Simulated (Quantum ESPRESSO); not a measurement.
## A self-consistent single point of La5Si3 (P1, 16 atoms in the cell) with Quantum ESPRESSO

Level of theory: PBEsol, GBRV 1.5 ultrasoft (PBESOL) pseudopotentials (plane waves; Quantum ESPRESSO 7.5).

Input as run:

```fortran
&control
 calculation = 'scf'
 prefix = 'pwscf'
 outdir = './out'
 pseudo_dir = './'
 verbosity = 'high'
 tprnfor = .true.
 tstress = .true.
/
&system
 ibrav = 0
 nat = 16
 ntyp = 2
 ecutwfc = 40
 ecutrho = 200
 occupations = 'smearing'
 smearing = 'gauss'
 degauss = 0.019992
/
&electrons
 conv_thr = 1.0e-11
 mixing_beta = 0.5
/
ATOMIC_SPECIES
La   138.9055  la_pbesol_v1.uspp.F.UPF
Si    28.0850  si_pbesol_v1.uspp.F.UPF
ATOMIC_POSITIONS crystal
La    0.328103000    0.657926000    0.009692000
La    0.671002000    0.334669000    0.009413000
La    0.670972000    0.338118000    0.482430000
La    0.345137000    0.673818000    0.487915000
La    0.752277000    0.009268000    0.740692000
La    0.248444000   -0.003467000    0.238508000
La    0.756261000    0.765834000    0.250303000
La    0.243279000    0.259668000    0.737646000
La   -0.010108000    0.725504000    0.762112000
La    0.002469000    0.243699000    0.252743000
Si    0.390373000   -0.008988000    0.760334000
Si    0.623122000    0.009848000    0.250436000
Si    0.382009000    0.387977000    0.247781000
Si    0.594480000    0.602814000    0.767078000
Si    0.012898000    0.391548000    0.743921000
Si   -0.010718000    0.611764000    0.258997000
K_POINTS automatic
3 3 3  0 0 0
CELL_PARAMETERS angstrom
   8.992820000     0.000000000     0.000000000
  -4.496410000     7.788011000     0.000000000
   0.000000000     0.000000000     6.820900000
```

Output (repeated stretches shortened):

```
     G-vector sticks info
     --------------------
     sticks:   dense  smooth     PW     G-vecs:    dense   smooth      PW
     Sum        3985    3205    859               153779   110019   15825

     bravais-lattice index     =            0
     lattice parameter (alat)  =      16.9940  a.u.
     unit-cell volume          =    3223.7454 (a.u.)^3
     number of atoms/cell      =           16
     number of atomic types    =            2
     number of electrons       =       134.00
     number of Kohn-Sham states=           80
     kinetic-energy cutoff     =      40.0000  Ry
     charge density cutoff     =     200.0000  Ry
     scf convergence threshold =      1.0E-11
     mixing beta               =       0.5000
     number of iterations used =            8  plain     mixing
     Exchange-correlation= SLA  PW   PSX  PSC
                           (   1   4  10   8   0   0   0)

     crystal axes: (cart. coord. in units of alat)
               a(1) = (   1.000000   0.000000   0.000000 )
               a(2) = (  -0.500000   0.866025   0.000000 )
               a(3) = (   0.000000   0.000000   0.758483 )

     reciprocal axes: (cart. coord. in units 2 pi/alat)
               b(1) = (  1.000000  0.577350 -0.000000 )
               b(2) = (  0.000000  1.154700  0.000000 )
               b(3) = (  0.000000 -0.000000  1.318421 )

     ./la_pbesol_v1.uspp.F.UPF
     Pseudo is Ultrasoft + core correction, Zval = 11.0
     Using radial grid of  995 points,  8 beta functions with:
     Q(r) pseudized with  8 coefficients,  rinner =    1.700   1.700   1.700
                                                       1.700   1.700   1.700
                                                       1.700

     ./si_pbesol_v1.uspp.F.UPF
     Pseudo is Ultrasoft + core correction, Zval =  4.0
     Using radial grid of  899 points,  6 beta functions with:
   [... lines left out ...]
        k(    3) = (   0.0000000   0.3849002   0.0000000), wk =   0.1481481
        k(    4) = (   0.0000000   0.3849002   0.4394738), wk =   0.1481481
        k(    5) = (   0.3333333   0.5773502   0.0000000), wk =   0.1481481
        k(    6) = (   0.3333333   0.5773502   0.4394738), wk =   0.1481481
        k(    7) = (  -0.3333333   0.1924501   0.0000000), wk =   0.1481481
        k(    8) = (   0.3333333   0.1924501   0.0000000), wk =   0.1481481
        k(    9) = (   0.0000000  -0.3849002   0.4394738), wk =   0.1481481
        k(   10) = (  -0.3333333   0.1924501   0.4394738), wk =   0.1481481
        k(   11) = (   0.3333333   0.1924501   0.4394738), wk =   0.1481481
        k(   12) = (  -0.3333333  -0.1924501   0.4394738), wk =   0.1481481
        k(   13) = (   0.3333333  -0.1924501   0.4394738), wk =   0.1481481
        k(   14) = (  -0.3333333  -0.5773502   0.4394738), wk =   0.1481481

     Dense  grid:   153779 G-vectors     FFT dimensions: (  80,  80,  60)

     Smooth grid:   110019 G-vectors     FFT dimensions: (  72,  72,  54)

     Initial potential from superposition of free atoms

     starting charge     133.7022, renormalised to     134.0000

     negative rho (up, down):  7.562E-01 0.000E+00
     Self-consistent Calculation

     iteration #  1     ecut=    40.00 Ry     beta= 0.50
     Davidson diagonalization with overlap

---- Real-time Memory Report at c_bands before calling an iterative solver
          1418 MiB given to the printing process from OS
           421 MiB allocation reported by mallinfo(arena+hblkhd)
------------------
     ethr =  1.00E-02,  avg # of iterations =  2.0

     Threshold (ethr) on eigenvalues was too large:
     Diagonalizing with lowered threshold

     Davidson diagonalization with overlap

---- Real-time Memory Report at c_bands before calling an iterative solver
          1758 MiB given to the printing process from OS
           444 MiB allocation reported by mallinfo(arena+hblkhd)
------------------
     ethr =  9.11E-04,  avg # of iterations =  1.8

     negative rho (up, down):  6.662E-01 0.000E+00

     total energy              =   -1079.29039252 Ry
     estimated scf accuracy    <       1.23765208 Ry

     iteration #  2     ecut=    40.00 Ry     beta= 0.50
     Davidson diagonalization with overlap

   [... lines left out ...]
     estimated scf accuracy    <       0.04696728 Ry

   [... 20 blocks of this kind left out ...]

     iteration # 24     ecut=    40.00 Ry     beta= 0.50
     Davidson diagonalization with overlap

---- Real-time Memory Report at c_bands before calling an iterative solver
          1811 MiB given to the printing process from OS
           498 MiB allocation reported by mallinfo(arena+hblkhd)
------------------
     ethr =  1.00E-13,  avg # of iterations =  3.6

     negative rho (up, down):  5.669E-01 0.000E+00

     total energy              =   -1079.88440827 Ry
     estimated scf accuracy    <          1.9E-11 Ry

     iteration # 25     ecut=    40.00 Ry     beta= 0.50
     Davidson diagonalization with overlap

---- Real-time Memory Report at c_bands before calling an iterative solver
          1812 MiB given to the printing process from OS
           498 MiB allocation reported by mallinfo(arena+hblkhd)
------------------
     ethr =  1.00E-13,  avg # of iterations =  1.2

     negative rho (up, down):  5.669E-01 0.000E+00
     End of self-consistent calculation

          k = 0.0000 0.0000 0.0000 ( 13753 PWs)   bands (ev):

   -22.6871 -22.6400 -22.6005 -22.5618 -22.5484 -22.5286 -22.4922 -22.4550
   -22.3636 -22.3134  -7.1776  -7.1201  -6.7432  -6.7244  -6.5571  -6.5449
    -6.5367  -6.4964  -6.4500  -6.3945  -6.3839  -6.3617  -6.3037  -6.2986
    -6.2700  -6.2256  -6.1932  -6.1742  -6.0288  -6.0112  -5.9687  -5.9477
    -5.9400  -5.9302  -5.9008  -5.8780  -5.8642  -5.8514  -5.4076  -5.3863
     2.6848   3.6362   3.6809   3.7803   3.8413   3.8707   7.5992   7.6289
     7.8003   7.8131   7.9633   7.9833   8.3004   8.4139   8.4949   8.6751
     8.7826   9.1785   9.2843   9.3129   9.3432   9.3983   9.4377   9.7458
     9.8345   9.9059   9.9360   9.9608  10.0145  10.1290  10.1408  10.4171
    10.7401  10.9313  11.2203  11.2595  11.2841  11.3788  11.5189  11.5595

     occupation numbers
     1.0000   1.0000   1.0000   1.0000   1.0000   1.0000   1.0000   1.0000
     1.0000   1.0000   1.0000   1.0000   1.0000   1.0000   1.0000   1.0000
     1.0000   1.0000   1.0000   1.0000   1.0000   1.0000   1.0000   1.0000
     1.0000   1.0000   1.0000   1.0000   1.0000   1.0000   1.0000   1.0000
     1.0000   1.0000   1.0000   1.0000   1.0000   1.0000   1.0000   1.0000
     1.0000   1.0000   1.0000   1.0000   1.0000   1.0000   1.0000   1.0000
     1.0000   1.0000   1.0000   1.0000   1.0000   1.0000   1.0000   1.0000
     1.0000   1.0000   1.0000   1.0000   1.0000   0.9998   0.9997   0.9646
     0.9107   0.8349   0.7931   0.7544   0.6587   0.4261   0.4022   0.0461
     0.0004   0.0000   0.0000   0.0000   0.0000   0.0000   0.0000   0.0000

          k = 0.0000 0.0000 0.4395 ( 13772 PWs)   bands (ev):

   -22.6743 -22.6375 -22.6025 -22.5465 -22.5394 -22.5223 -22.4743 -22.4531
   -22.3971 -22.3481  -6.8934  -6.8256  -6.7445  -6.7214  -6.6389  -6.6159
    -6.5528  -6.4432  -6.4036  -6.3661  -6.3602  -6.3399  -6.3205  -6.2651
    -6.2128  -6.1733  -6.1533  -6.1258  -6.0859  -6.0334  -6.0021  -5.9814
    -5.9556  -5.9471  -5.9222  -5.9183  -5.8913  -5.8645  -5.7683  -5.7387
     2.9959   3.5456   3.7379   3.7857   3.8436   3.8725   7.8454   7.8914
   [... lines left out ...]
     the Fermi energy is    10.0932 ev
!    total energy              =   -1079.88440827 Ry
   [... lines left out ...]
     atom    5 type  1   force =    -0.01000579   -0.01601659    0.00879719
     atom    6 type  1   force =     0.01173284    0.00578786    0.00407426
     atom    7 type  1   force =     0.00041613   -0.02330557   -0.00385913
     atom    8 type  1   force =     0.04506421   -0.02123746    0.00524270
     atom    9 type  1   force =     0.00230629    0.01457056   -0.00901888
     atom   10 type  1   force =    -0.00910395    0.01910141   -0.00291294
     atom   11 type  2   force =    -0.01113602    0.00533141   -0.00316526
     atom   12 type  2   force =    -0.01867837   -0.00666516   -0.00285042
     atom   13 type  2   force =     0.01772181    0.00255018    0.00149824
     atom   14 type  2   force =     0.01495543    0.01140693   -0.00943473
     atom   15 type  2   force =    -0.02748869    0.00429230   -0.00124908
     atom   16 type  2   force =     0.01759396   -0.00152755   -0.00505669

     Total force =     0.086915     Total SCF correction =     0.000007

     negative rho (up, down):  5.669E-01 0.000E+00
          total   stress  (Ry/bohr**3)                   (kbar)     P=      -21.42
  -0.00013549  -0.00001178  -0.00000277          -19.93       -1.73       -0.41
  -0.00001178  -0.00014569  -0.00000817           -1.73      -21.43       -1.20
  -0.00000277  -0.00000817  -0.00015563           -0.41       -1.20      -22.89

   JOB DONE.
```

The run converged in 25 iterations.

The starting cell comes from a database of computed structures (which also holds hypothetical and non-ambient phases and stackings), without a prior relaxation at this level. Its atoms were displaced at random from the sites of space group no. 193. Forces in this geometry exceed 1 eV/Å.

Cost on one core of a shared machine: roughly 30 min.
